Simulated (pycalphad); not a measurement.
Source of the numbers: pycalphad with the COST 507 light-alloy database (1999); pressure 1 atm. These are 1990s assessments: newer ones move some temperatures and phases. The system is extrapolated from its subsystems; higher-order compounds may be missing. Diffusion is slow at the low end, where real alloys seldom reach equilibrium.

Molar enthalpy of Ti-4.1Fe-7.28Mn (at.%) in equilibrium (SER reference):

```json
[
 {"T (K)": "2150", "H (kJ/mol)": "76.60", "phases": "LIQUID"},
 {"T (K)": "2075", "H (kJ/mol)": "73.12", "phases": "LIQUID"},
 {"T (K)": "2000", "H (kJ/mol)": "69.64", "phases": "LIQUID"},
 {"T (K)": "1925", "H (kJ/mol)": "66.16", "phases": "LIQUID"},
 {"T (K)": "1850", "H (kJ/mol)": "62.69", "phases": "LIQUID"},
 {"T (K)": "1775", "H (kJ/mol)": "59.26", "phases": "LIQUID"},
 {"T (K)": "1700", "H (kJ/mol)": "50.46", "phases": "LIQUID + BCC_A2"},
 {"T (K)": "1625", "H (kJ/mol)": "43.46", "phases": "BCC_A2 + LIQUID"},
 {"T (K)": "1550", "H (kJ/mol)": "39.96", "phases": "BCC_A2"},
 {"T (K)": "1475", "H (kJ/mol)": "37.46", "phases": "BCC_A2"},
 {"T (K)": "1400", "H (kJ/mol)": "35.02", "phases": "BCC_A2"},
 {"T (K)": "1325", "H (kJ/mol)": "32.64", "phases": "BCC_A2"},
 {"T (K)": "1250", "H (kJ/mol)": "30.30", "phases": "BCC_A2"},
 {"T (K)": "1175", "H (kJ/mol)": "27.99", "phases": "BCC_A2"},
 {"T (K)": "1100", "H (kJ/mol)": "25.73", "phases": "BCC_A2"},
 {"T (K)": "1025", "H (kJ/mol)": "23.49", "phases": "BCC_A2"},
 {"T (K)": "950", "H (kJ/mol)": "21.29", "phases": "BCC_A2"},
 {"T (K)": "875", "H (kJ/mol)": "18.54", "phases": "BCC_A2 + HCP_A3"},
 {"T (K)": "800", "H (kJ/mol)": "15.39", "phases": "BCC_A2 + HCP_A3"},
 {"T (K)": "725", "H (kJ/mol)": "9.78", "phases": "HCP_A3 + LAVES_C14"},
 {"T (K)": "650", "H (kJ/mol)": "7.44", "phases": "HCP_A3 + LAVES_C14"},
 {"T (K)": "575", "H (kJ/mol)": "5.18", "phases": "HCP_A3 + LAVES_C14"},
 {"T (K)": "500", "H (kJ/mol)": "3.00", "phases": "HCP_A3 + LAVES_C14"}
]
```

Cooling from 1775 K to 1550 K, across the freezing range, releases 19.3 kJ/mol, or 396 J/g. The slope is 46 J/(mol K) in the liquid and 33 J/(mol K) just below the solidus, where it includes any heat of precipitation. Liquidus 1767 K, solidus 1607 K. Changes were sought between steps of 75 K, so a narrower field can be missed.

Database names, with the compositions (at.%) that they take in these runs: LAVES_C14: Mn 39-42 Ti 35-39 Fe 22. BCC_A2 is bcc; HCP_A3 is hcp.
